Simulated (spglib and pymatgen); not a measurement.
```cif
data_As8Be4Si4
_chemical_formula_sum 'Be4 Si4 As8'
_space_group_name_H-M_alt 'I-42d'
_space_group_IT_number 122
_space_group_name_Hall 'I -4 2bw'
_cell_length_a 5.33761
_cell_length_b 5.33761
_cell_length_c 10.64485
_cell_angle_alpha 90.000
_cell_angle_beta 90.000
_cell_angle_gamma 90.000
loop_
_atom_site_label
_atom_site_type_symbol
_atom_site_symmetry_multiplicity
_atom_site_Wyckoff_symbol
_atom_site_fract_x
_atom_site_fract_y
_atom_site_fract_z
_atom_site_occupancy
Be1 Be 4 b 0.00000 0.00000 0.50000 1
Si1 Si 4 a 0.00000 0.00000 0.00000 1
As1 As 8 d 0.25000 0.23337 0.37500 1
```

Problem. List the strongest reflections for Fe Kα radiation (λ = 1.93735 Å).

Solution. Simulated powder pattern, Fe Kα, λ = 1.93735 Å (kinematic, ideal powder, no thermal factors, no anomalous dispersion; the 30 strongest lines at most, above 1 %, up to 2θ = 90°):

```
2θ (°)  d (Å)  I/Imax (%)    hkl
------  -----  ----------  -----
36.68   3.079         100  (112)
38.27   2.955         2.1  (103)
42.56   2.669          19  (200)
42.69   2.661         9.5  (004)
49.15   2.329         2.9  (211)
61.77   1.887          16  (220)
61.87   1.884          32  (204)
67.01   1.755         1.1  (301)
74.04   1.609          26  (312)
74.21   1.606          14  (116)
77.99   1.539         6.7  (224)
```

Structure: Materials Project mp-1009087, relaxed with DFT. Worked out with spglib and pymatgen to 0.01 Å.
